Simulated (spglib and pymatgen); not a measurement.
Lu$_{3}$GaC in Pm-3m

Space group Pm-3m (No. 221); a = 4.686 Å, b = 4.686 Å, c = 4.686 Å, α = 90.00°, β = 90.00°, γ = 90.00°

| atom | site | symmetry | x | y | z |
|---|---|---|---|---|---|
| Lu | 3d | 4/mm.m | 0.0000 | 0.0000 | 0.5000 |
| Ga | 1b | m-3m | 0.5000 | 0.5000 | 0.5000 |
| C | 1a | m-3m | 0.0000 | 0.0000 | 0.0000 |

Q: Describe the stacking of atomic layers parallel to (110) and the surface mesh of an ideal cut.

A: Surface mesh 4.686 Å × 6.627 Å, angle 90.0°, area 31.05 Å². The stacking repeats (up to a lateral shift) every 3.313 Å. Layers (atoms within 0.1 Å grouped), per mesh:

| layer | height (Å) | atoms | gap to next (Å) |
|---|---|---|---|
| 1 | 0.00 | Lu2 | 1.66 |
| 2 | 1.66 | Ga C Lu | 1.66 |

The structure is the DFT-relaxed one (GGA, GGA+U or r2SCAN) of Materials Project entry mp-1206912. Analysis: spglib and pymatgen, 0.01 Å.
